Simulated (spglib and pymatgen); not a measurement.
Space group Cc (No. 9); a = 15.824 Å, b = 3.928 Å, c = 7.703 Å, α = 90.00°, β = 103.91°, γ = 90.00°

```tsv
atom	site	symmetry	x	y	z
Mo	4a	1	0.4995	0.5652	0.0018
Br	4a	1	0.1562	0.0265	0.6234
Br	4a	1	0.3430	0.5259	0.4687
O	4a	1	0.4996	0.0006	0.0223
O	4a	1	0.4996	0.4891	0.2784
```

Q: Do the factor-group analysis of the Γ-point phonons.

A: Point group m, 10 atoms in the primitive cell, 30 modes. Γ = 15A' + 15A''. Acoustic: 2A' + A''. IR active: 13A' + 14A''. Raman active: 13A' + 14A''. Silent: none. (Labels as in phonopy's character tables, standard setting.)

The structure is the DFT-relaxed one (GGA, GGA+U or r2SCAN) of Materials Project entry mp-1080460. Worked out with spglib and pymatgen to 0.01 Å.
